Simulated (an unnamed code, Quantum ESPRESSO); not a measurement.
# Mo1-xWxS2 sheet: cell size against composition

Does the cell follow a straight line between the end members?

Calculated with Quantum ESPRESSO 7.5, PBEsol, GBRV 1.5 ultrasoft potentials, cutoff 680 eV, Fermi–Dirac smearing 0.02 eV, k-mesh 5×5×2, no spin polarisation, no spin-orbit coupling.

Each composition is one ordered cell of the monolayer structure with 4 sites to fill (x is the share of W on the Mo sites), chosen so that its near-neighbour pairs are as close to random as the cell allows, with the vacuum held and the sheet relaxed in its plane. The cell at x = 0.25: a = 6.2811 Å, b = 6.2811 Å, c = 18.1303 Å, α = 90.00°, β = 90.00°, γ = 120.00°.

```
   x  formula  space group  √(area of the cell) (Å)
   0     MoS2        P-6m2                   5.8407
0.25   Mo3WS8        P-6m2                   5.8452
0.75   MoW3S8        P-6m2                   5.8517
   1      WS2        P-6m2                   5.8530
```

**Question.** Fit the trend and give the value at x = 0.5, a row left out above.

The law is y = (1 − x) y0 + x y1 − b x(1 − x). With w = x(1 − x) and δ the distance of each inner row from the straight line, b = −Σδw/Σw².

| x | w | δ |
| --- | --- | --- |
| 0.25 | 0.1875 | 0.0014 |
| 0.75 | 0.1875 | 0.0018 |

Σδw = 0.0006 and Σw² = 0.07031, so b = −0.0085 Å. At x = 0.5 the law gives 5.8490 Å. The run itself gives 5.8488 Å, so the estimate misses by 0.0002 Å; the fitted rows themselves lie up to 0.0002 Å off the law.

At x = 0.5 the bowing term is 0.04 % of the value there, against 0.2 % between the ends, so the straight line holds well.

One small ordered cell stands for each composition, so a random alloy may differ.

The same fit over all rows at other levels or in other programs gives b = −0.0081 Å with PBEsol (unnamed code) and −0.0078 Å with PBEsol (Quantum ESPRESSO, PseudoDojo).

Measured cost of this study's runs, whether or not they are used above, on shared hosts:

| program | run | level | formula | atoms | k-mesh | cutoff | hardware | runs | wall time |
| --- | --- | --- | --- | --- | --- | --- | --- | --- | --- |
| unnamed code | cell relaxation and bands | PBEsol | MoS2 | 12 | 5×5×2 | 600 eV | 4 threads of Arm Neoverse N1 | 1 | 5.5 min |
| unnamed code | cell relaxation and bands | PBEsol | various | 12 | 5×5×2 | 600 eV | 4 threads of Arm Neoverse V1 | 4 | 2.8 to 4.9 min each |
| unnamed code | cell relaxation | PBE-D3(BJ) | MoS2; WS2 | 6 | 10×10×3 | 600 eV | 4 threads of Arm Neoverse V2 | 2 | 13 s each |

[Logs are printed without paths, hosts, clocks, repeated set-up lines and the standing remarks that a program may print on its own settings, such as how far it seeks lower states.]
